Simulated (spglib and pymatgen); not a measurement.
This cell was written in a non-standard basis with a shifted origin.

```
CELL_PARAMETERS angstrom
     -8.70518    -8.94835     0.00000
      0.00000    -8.94835     0.00000
      8.70518     8.94835     5.16851
ATOMIC_POSITIONS crystal
  Be 0.35348 0.93546 0.95464
  Be 0.85348 0.73406 0.95464
  Be 0.68648 0.60246 0.45464
  Be 0.18648 0.40106 0.45464
  H  0.33388 0.93166 0.61074
  H  0.51828 0.40486 0.11074
  H  0.01828 0.24726 0.11074
  H  0.45718 0.34206 0.45034
  H  0.07418 0.99446 0.95034
  H  0.95718 0.11146 0.45034
  H  0.83388 0.08926 0.61074
  H  0.57418 0.22506 0.95034
  H  0.72448 0.40626 0.67394
  H  0.22448 0.95986 0.67394
  H  0.75408 0.37666 0.17394
  H  0.25408 0.93026 0.17394
  O  0.56308 0.36586 0.02634
  O  0.26658 0.16476 0.92924
  O  0.72258 0.70876 0.42924
  O  0.47818 0.43846 0.16804
  O  0.22258 0.17176 0.42924
  O  0.06308 0.02786 0.02634
  O  0.62028 0.30866 0.52634
  O  0.98858 0.92806 0.66804
  O  0.49138 0.78646 0.44124
  O  0.97818 0.40846 0.16804
  O  0.99138 0.58046 0.44124
  O  0.02178 0.55006 0.94124
  O  0.51188 0.91366 0.18494
  O  0.76658 0.62776 0.92924
  O  0.12028 0.97066 0.52634
  O  0.48858 0.89806 0.66804
  O  0.98868 0.43686 0.68494
  O  0.01188 0.89966 0.18494
  O  0.52178 0.75606 0.94124
  O  0.48868 0.42286 0.68494
  P  0.67278 0.56426 0.92014
  P  0.29818 0.93886 0.42014
  P  0.79818 0.77226 0.42014
  P  0.17278 0.39766 0.92014
```

Q: Reduce this cell to its standard setting and name the space group.

A: Orthorhombic, point group mm2, Pearson symbol oP40; the primitive cell holds 40 atoms. Sites, in one of the equivalent choices of origin:

Space group Pna2₁ (No. 33); a = 8.7052 Å, b = 8.9483 Å, c = 5.1685 Å, α = 90.00°, β = 90.00°, γ = 90.00°

```
atom  site  symmetry       x       y       z
----  ----  --------  ------  ------  ------
Be      4a         1  0.3335  0.3993  0.0155
H       4a         1  0.0148  0.7232  0.2348
H       4a         1  0.0585  0.6153  0.0112
H       4a         1  0.1578  0.4212  0.6716
P       4a         1  0.1873  0.0833  0.9810
O       4a         1  0.0286  0.3310  0.5872
O       4a         1  0.0152  0.1030  0.0021
O       4a         1  0.2616  0.4930  0.2458
O       4a         1  0.2448  0.9850  0.2289
O       4a         1  0.2280  0.7315  0.4901
```

Structure: Materials Project mp-697592, relaxed with DFT. By spglib and pymatgen, symprec 0.01 Å.
